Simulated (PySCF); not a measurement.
CH4Cl2FNSi, SMILES N[Si](Cl)(Cl)CF. Atoms are numbered in the order given.

```xyz
10

N     -1.3724    -1.1690    -0.7190
Si    -0.1819    -0.0797    -0.1750
Cl     0.0291     1.6483    -1.3288
Cl    -0.7218     0.4945     1.7335
C      1.5405    -0.8488    -0.2038
F      1.5772    -2.0116     0.5464
H     -2.3412    -1.0645    -0.4358
H     -1.2780    -1.6654    -1.5993
H      1.8318    -1.0739    -1.2473
H      2.2787    -0.1278     0.1904
```

Coordinates come from a B3LYP-D3(BJ)/def2-SVP optimisation. The structure was generated by enumeration, and PubChem lists no compound with its InChIKey, so it may never have been made. Other conformers were not sampled.

Method: PBE/def2-TZVP run with PySCF.

Atomic charges (e):

```tsv
atom	Mulliken	IAO	Löwdin	meta-Löwdin
N1	-0.55	-0.83	___	-0.71
Si2	0.54	1.14	___	0.99
Cl3	-0.22	-0.33	0.22	-0.31
Cl4	-0.21	-0.29	0.26	-0.27
C5	-0.08	-0.27	-0.46	-0.18
F6	-0.20	-0.30	___	-0.29
H7	0.24	0.29	0.17	0.25
H8	0.24	0.28	0.17	0.25
H9	0.11	0.16	0.13	0.13
H10	0.12	0.16	0.13	0.14
```

Question: What belongs in the gaps? (The exact figures need the calculation; the answer reports its results.)

Answer: 
- N1, Löwdin: -0.22
- Si2, Löwdin: -0.49
- F6, Löwdin: 0.10

Computed Mayer and Wiberg (Löwdin basis) orders of the bonds:
```json
[
 {"bond": "N1–Si2", "Mayer": "1.25", "Wiberg": "1.59"},
 {"bond": "Si2–Cl3", "Mayer": "1.15", "Wiberg": "1.75"},
 {"bond": "Si2–Cl4", "Mayer": "1.18", "Wiberg": "1.80"},
 {"bond": "Si2–C5", "Mayer": "0.97", "Wiberg": "1.11"},
 {"bond": "C5–F6", "Mayer": "1.01", "Wiberg": "1.69"},
 {"bond": "N1–H7", "Mayer": "0.91", "Wiberg": "0.94"},
 {"bond": "N1–H8", "Mayer": "0.91", "Wiberg": "0.94"},
 {"bond": "C5–H9", "Mayer": "0.92", "Wiberg": "0.88"},
 {"bond": "C5–H10", "Mayer": "0.93", "Wiberg": "0.88"}
]
```
